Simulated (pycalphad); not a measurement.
## Phase fractions of Mg-1.78Cr-1.04Al-1.14Cu (at.%)

All values are pycalphad results on the COST 507 light-alloy database (1999) (1 atm), not direct measurements. No gas phase is included, though pure Mg would boil below 1377 °C. The data set is of 1999 and partly superseded. Not assessed as a whole: an extrapolation from subsystems, which can miss ternary compounds. Phase fractions are per mole of atoms. Kinetics are ignored, which matters at the lower temperatures.

| T (°C) | LIQUID | BCC_A2 | HCP_A3 | ALCR2 | LAVES_C15 | CUMG2 |
|---|---|---|---|---|---|---|
| 1377 | 0.983 | 0.017 | - | - | - | - |
| 1327 | 0.982 | 0.018 | - | - | - | - |
| 1277 | 0.982 | 0.018 | - | - | - | - |
| 1227 | 0.981 | 0.019 | - | - | - | - |
| 1177 | 0.981 | 0.019 | - | - | - | - |
| 1127 | 0.981 | 0.019 | - | - | - | - |
| 1077 | 0.980 | 0.020 | - | - | - | - |
| 1027 | 0.980 | 0.020 | - | - | - | - |
| 977 | 0.980 | 0.020 | - | - | - | - |
| 927 | 0.980 | 0.020 | - | - | - | - |
| 877 | 0.980 | 0.020 | - | - | - | - |
| 827 | 0.979 | 0.021 | - | - | - | - |
| 777 | 0.979 | 0.021 | - | - | - | - |
| 727 | 0.979 | 0.021 | - | - | - | - |
| 677 | 0.979 | 0.021 | - | - | - | - |
| 627 | 0.530 | 0.022 | 0.448 | - | - | - |
| 577 | 0.150 | 0.023 | 0.827 | - | - | - |
| 527 | 0.089 | 0.021 | 0.887 | 0.003 | - | - |
| 477 | - | 0.022 | 0.954 | - | 0.024 | - |
| 427 | - | 0.022 | 0.953 | - | 0.025 | - |
| 377 | - | 0.022 | 0.953 | - | 0.025 | - |
| 327 | - | 0.022 | 0.952 | 0.001 | 0.025 | - |
| 277 | - | 0.019 | 0.952 | 0.003 | 0.025 | - |
| 227 | - | - | 0.942 | 0.027 | 0.007 | 0.025 |
| 177 | - | - | 0.942 | 0.027 | 0.007 | 0.025 |
| 127 | - | - | 0.942 | 0.027 | 0.007 | 0.025 |
| 77 | - | - | 0.941 | 0.027 | 0.007 | 0.025 |

Database names, with the compositions (at.%) that they take in these runs: ALCR2: Cr 67 Al 33; LAVES_C15: Cu 45 Mg 33 Al 20-22; CUMG2: Mg 67 Cu 33. BCC_A2 is bcc; HCP_A3 is hcp.
